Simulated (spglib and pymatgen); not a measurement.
Ti$_{3}$AlN: one structure

Space group Pm-3m (No. 221); a = b = c = 4.117 Å, α = β = γ = 90.00°

```tsv
atom	site	symmetry	x	y	z
Ti	3c	4/mm.m	0.0000	0.5000	0.5000
Al	1a	m-3m	0.0000	0.0000	0.0000
N	1b	m-3m	0.5000	0.5000	0.5000
```

**Question.** Which lines does a powder of this crystal give with neutron radiation (λ = 1.5401 Å)?

**Answer.** Simulated powder pattern, neutron, λ = 1.5401 Å (kinematic, ideal powder, no thermal factors, coherent scattering alone; the 30 strongest lines at most, above 1 %, up to 2θ = 90°):

| 2θ (°) | d (Å) | I/Imax (%) | hkl |
|---|---|---|---|
| 21.56 | 4.117 | 2.3 | (100) |
| 30.68 | 2.911 | 100 | (110) |
| 37.81 | 2.377 | 45 | (111) |
| 49.45 | 1.841 | 2.0 | (210) |
| 54.54 | 1.681 | 72 | (211) |
| 68.27 | 1.372 | 1.5 | (221)+(300) |
| 72.52 | 1.302 | 48 | (310) |
| 76.68 | 1.241 | 45 | (311) |
| 88.83 | 1.100 | 77 | (321) |

Structure: Materials Project mp-10675, relaxed with DFT. (spglib and pymatgen; tolerance 0.01 Å.)
